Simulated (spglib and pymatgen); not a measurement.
```cif
data_Mn6P6Se18
_chemical_formula_sum 'Mn6 P6 Se18'
_space_group_name_H-M_alt 'R-3 :H'
_space_group_IT_number 148
_space_group_name_Hall '-R 3'
_cell_length_a 6.39956
_cell_length_b 6.39956
_cell_length_c 20.71649
_cell_angle_alpha 90.000
_cell_angle_beta 90.000
_cell_angle_gamma 120.000
loop_
_atom_site_label
_atom_site_type_symbol
_atom_site_symmetry_multiplicity
_atom_site_Wyckoff_symbol
_atom_site_fract_x
_atom_site_fract_y
_atom_site_fract_z
_atom_site_occupancy
Mn1 Mn 6 c 0.00000 0.00000 0.16761 1
P1 P 6 c 0.00000 0.00000 0.44641 1
Se1 Se 18 f 0.00444 0.33508 0.08450 1
```

Which lines does a powder of this crystal give with Cu Kα radiation (λ = 1.54184 Å)?

Simulated powder pattern, Cu Kα, λ = 1.54184 Å (kinematic, ideal powder, no thermal factors, no anomalous dispersion; the 30 strongest lines at most, above 1 %, up to 2θ = 90°):

| 2θ (°) | d (Å) | I/Imax (%) | hkl |
|---|---|---|---|
| 12.82 | 6.905 | 19 | (0003) |
| 23.51 | 3.784 | 1.1 | (1 0 -1 4) |
| 25.80 | 3.453 | 21 | (0006) |
| 26.87 | 3.318 | 1.8 | (0 1 -1 5) |
| 27.88 | 3.200 | 1.3 | (1 1 -2 0) |
| 30.80 | 2.903 | 100 | (1 1 -2 3)+(2 -1 -1 3) |
| 34.35 | 2.611 | 1.9 | (1 0 -1 7) |
| 38.35 | 2.347 | 30 | (1 1 -2 6)+(2 -1 -1 6) |
| 38.37 | 2.346 | 2.1 | (0 1 -1 8) |
| 48.73 | 1.869 | 25 | (2 -1 -1 9)+(1 1 -2 9) |
| 49.33 | 1.847 | 29 | (3 0 -3 0) |
| 51.19 | 1.785 | 2.8 | (0 3 -3 3)+(3 0 -3 3) |
| 53.05 | 1.726 | 5.5 | (0 0 0 12) |
| 56.49 | 1.629 | 14 | (3 0 -3 6)+(0 3 -3 6) |
| 56.51 | 1.629 | 1.1 | (1 2 -3 8)+(3 -2 -1 8) |
| 59.29 | 1.559 | 15 | (4 -2 -2 3)+(2 2 -4 3) |
| 60.98 | 1.519 | 2.1 | (1 1 -2 12)+(2 -1 -1 12) |
| 64.16 | 1.452 | 6.3 | (4 -2 -2 6)+(2 2 -4 6) |
| 71.86 | 1.314 | 7.7 | (2 2 -4 9)+(4 -2 -2 9) |
| 74.89 | 1.268 | 7.0 | (1 1 -2 15)+(2 -1 -1 15) |
| 75.35 | 1.261 | 11 | (3 0 -3 12)+(0 3 -3 12) |
| 80.65 | 1.191 | 12 | (4 1 -5 3)+(1 4 -5 3) |
| 84.97 | 1.141 | 5.6 | (1 4 -5 6)+(4 1 -5 6) |

The structure is the DFT-relaxed one (GGA, GGA+U or r2SCAN) of Materials Project entry mp-8695. (spglib and pymatgen; tolerance 0.01 Å.)
